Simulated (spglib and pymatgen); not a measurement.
**CeYPd₆ structure problem**

```
CELL_PARAMETERS angstrom
      4.11571     0.00000     0.00000
      0.00000     4.11571     0.00000
      0.00000     0.00000     8.21879
ATOMIC_POSITIONS crystal
  Ce 0.00000 0.00000 0.00000
  Y  0.00000 0.00000 0.50000
  Pd 0.50000 0.50000 0.00000
  Pd 0.50000 0.50000 0.50000
  Pd 0.50000 0.00000 0.24822
  Pd 0.50000 0.00000 0.75178
  Pd 0.00000 0.50000 0.24822
  Pd 0.00000 0.50000 0.75178
```

**Question.** Write the same structure as an XYZ file.

**Answer.** 
```xyz
8
Lattice="4.1157 0.0000 0.0000 0.0000 4.1157 0.0000 0.0000 0.0000 8.2188" Properties=species:S:1:pos:R:3 pbc="T T T"
Ce     0.0000     0.0000     0.0000
Y      0.0000     0.0000     4.1094
Pd     2.0579     2.0579     0.0000
Pd     2.0579     2.0579     4.1094
Pd     2.0579     0.0000     2.0401
Pd     2.0579     0.0000     6.1787
Pd     0.0000     2.0579     2.0401
Pd     0.0000     2.0579     6.1787
```

Structure: Materials Project mp-1226462, relaxed with DFT. Analysis: spglib and pymatgen, 0.01 Å.
